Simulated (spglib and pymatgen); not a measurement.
An unreduced description of a crystal follows.

```cif
data_PPtTb
_chemical_formula_sum 'P1 Pt1 Tb1'
_space_group_name_H-M_alt 'P 1'
_space_group_IT_number 1
_cell_length_a 4.11561
_cell_length_b 5.67093
_cell_length_c 5.67093
_cell_angle_alpha 42.553
_cell_angle_beta 136.530
_cell_angle_gamma 111.277
loop_
_space_group_symop_operation_xyz
  'x, y, z'
loop_
_atom_site_label
_atom_site_type_symbol
_atom_site_fract_x
_atom_site_fract_y
_atom_site_fract_z
_atom_site_occupancy
P1 P 0.25119 0.08297 0.81112 1
Pt1 Pt 0.58452 0.41631 0.47779 1
Tb1 Tb 0.41786 0.74964 0.64445 1
```

What is the symmetry of this crystal? Give space group, standard cell and sites.

Hexagonal, point group -6m2, Pearson symbol hP3; the primitive cell holds 3 atoms. Sites, in one of the equivalent choices of origin:

Space group P-6m2 (No. 187); a = b = 4.116 Å, c = 3.901 Å, α = β = 90.00°, γ = 120.00°

| atom | site | symmetry | x | y | z |
|---|---|---|---|---|---|
| Tb | 1a | -6m2 | 0.0000 | 0.0000 | 0.0000 |
| P | 1f | -6m2 | 0.6667 | 0.3333 | 0.5000 |
| Pt | 1d | -6m2 | 0.3333 | 0.6667 | 0.5000 |

Structure: Materials Project mp-7168, relaxed with DFT. (spglib and pymatgen; tolerance 0.01 Å.)
